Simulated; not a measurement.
The lowest doublet and quartet of FSi (SMILES F[Si]); geometries from B3LYP-D3(BJ)/def2-TZVP, each state relaxed from the structure named, with no frequency check.
Doublet (charge 0, multiplicity 2):
```tsv
atom	x (Å)	y (Å)	z (Å)
F	0.0000	0.0000	-0.9855
Si	0.0000	0.0000	0.6335
```

A positive gap puts the quartet lower; no zero-point energy. U- takes an unrestricted doublet. The quartet is unrestricted in single-reference levels.

Programs: an electronic-structure code (Gaussian orbitals). Each number belongs to the level named beside it.

### Question
One of these levels gives -73.81 kcal/mol for the gap E(doublet) − E(quartet), vertical, at the doublet's geometry. Which?
A. U-HF/cc-pV(D+d)Z
B. U-r2SCAN/def2-TZVPP
C. U-wB97M-V/def2-TZVPP

### Answer
B, U-r2SCAN/def2-TZVPP. The others give -58.61 (U-HF/cc-pV(D+d)Z), -92.43 (U-wB97M-V/def2-TZVPP)

The program is a quantum-chemistry and plane-wave code.
